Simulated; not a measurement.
Some atoms of an NVE trajectory of LiF (rock salt), cell Li32F32, started from the crystal [in the run: it stayed crystalline; mean temperature 305 K (target 300 K); density 2.61 g/cm³]; time step 1.5 fs, velocity Verlet. Computed with r2SCAN (plane waves, PAW). On the run's last frame a denser k-mesh moved the forces by 0.003 eV/Å rms, the static pressure by -0.17 GPa and the free energy by -3 meV/atom, which is about how far such values are converged.

```tsv
atom	mass (u)	x y z (Å)	v (Å/fs)	F (eV/Å)
Li2	6.940	-0.32179 2.56442 2.26792	-0.009599 -0.006394 0.008267	0.4479 0.2955 0.2567
Li3	6.940	1.81231 0.56210 2.33291	-0.007969 0.010439 0.001621	-0.0416 0.1993 -0.2230
Li4	6.940	1.79052 2.68964 0.32442	-0.002521 0.003125 -0.000802	-0.0625 -0.0392 -0.2332
F48	18.998	3.75617 2.60687 4.33301	-0.001119 0.002386 0.002882	0.1245 0.2377 -0.2520
Li49	6.940	3.81500 4.77093 0.29228	-0.001662 0.003921 -0.007432	0.0161 -0.2539 -0.2897
Li50	6.940	3.80732 6.74269 2.28198	-0.004270 -0.015794 -0.010772	0.0433 -0.0370 0.0319
F53	18.998	5.73696 4.71233 0.17200	-0.000091 -0.002449 -0.000065	0.4721 -0.4380 0.6963
F64	18.998	3.87343 6.84120 4.41474	0.002276 -0.000554 -0.000219	-0.5315 -0.8562 -0.3205
```

Question: Give their positions one step later.

Answer: x' = x + vΔt + FΔt²/(2m), with 1 eV/(Å·u) = 0.0096485 Å/fs².
| atom | x' y' z' (Å) |
|---|---|
| Li2 | -0.33549 2.55529 2.28073 |
| Li3 | 1.80029 0.57807 2.33499 |
| Li4 | 1.78664 2.69427 0.32285 |
| F48 | 3.75457 2.61059 4.33719 |
| Li49 | 3.81253 4.77641 0.28068 |
| Li50 | 3.80099 6.71895 2.26587 |
| F53 | 5.73710 4.70841 0.17230 |
| F64 | 3.87654 6.83987 4.41423 |
